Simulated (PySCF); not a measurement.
Gas-phase reaction: SnF₄ + 2 SnH₃F → 3 SnH₂F₂

Energies from PySCF, thermal terms from the rigid-rotor harmonic-oscillator model, ideal gas at 1 bar. † marks an energy on the PBE0/def2-TZVP geometry and frequencies; other levels use their own. MP2 freezes the core. All species are closed-shell singlets. Sn: scalar-relativistic def2 core potential, no spin-orbit coupling. SnH₃F, SnH₂F₂: computed as isolated molecules; such fragments, hydroxides, amides, oligomers or adducts are transient or little studied in the gas. MP2 isn't extrapolated to the basis-set limit; its ΔH°(298 K) is -43.4 kJ in def2-SVP and -46.8 kJ in def2-TZVPP. The harmonic model lacks anharmonicity and excited electronic states, which grow with temperature; levels with a mode under 35 cm⁻¹ are left out.

ΔH° and ΔS° at 298 K: HF/def2-TZVP† -49 kJ, 23 J/K; MP2/def2-SVP† -43 kJ, 23 J/K; PBE0/def2-SVP† -56 kJ, 23 J/K; PBE0/def2-TZVP -51 kJ, 23 J/K.

With the heat capacities included, give log10 K (1 bar) at 500, 1000, 1600, 2000, 2500 K from HF/def2-TZVP†, MP2/def2-SVP†, PBE0/def2-SVP†, PBE0/def2-TZVP.


```
T (K)  HF/def2-TZVP†  MP2/def2-SVP†  PBE0/def2-SVP†  PBE0/def2-TZVP
-----  -------------  -------------  --------------  --------------
500              6.3            5.7             7.0             6.5
1000             3.7            3.5             4.1             3.8
1600             2.8            2.6             3.0             2.8
2000             2.5            2.3             2.7             2.5
2500             2.2            2.1             2.4             2.3
```
